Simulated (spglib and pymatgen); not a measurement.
## La10Ga5Br4 in I4/mcm

Space group I4/mcm (No. 140); a = b = 8.2077 Å, c = 32.5738 Å, α = β = γ = 90.00°

```tsv
atom	site	symmetry	x	y	z
La	16l	..m	0.3330	0.1670	0.2037
La	16l	..m	0.3289	0.1711	0.0732
La	8f	4..	0.0000	0.0000	0.1538
Ga	16l	..m	0.1223	0.3777	0.1351
Ga	4a	422	0.0000	0.0000	0.2500
Br	8f	4..	0.0000	0.0000	0.0558
Br	8h	m.2m	0.1428	0.3572	0.0000
```

Problem. How many optical modes are there at Γ, of which symmetry, and which show in IR and Raman spectra?

Solution. Point group 4/mmm, 38 atoms in the primitive cell, 114 modes. Γ = 9A1g + 7A2g + 4B1g + 7B2g + 15Eg + 5A1u + 10A2u + 7B1u + 3B2u + 16Eu. Acoustic: A2u + Eu. IR active: 9A2u + 15Eu. Raman active: 9A1g + 4B1g + 7B2g + 15Eg. Silent: 7A2g + 5A1u + 7B1u + 3B2u. (Labels as in phonopy's character tables, standard setting.)

Structure: Materials Project mp-680502, relaxed with DFT. By spglib and pymatgen, symprec 0.01 Å.
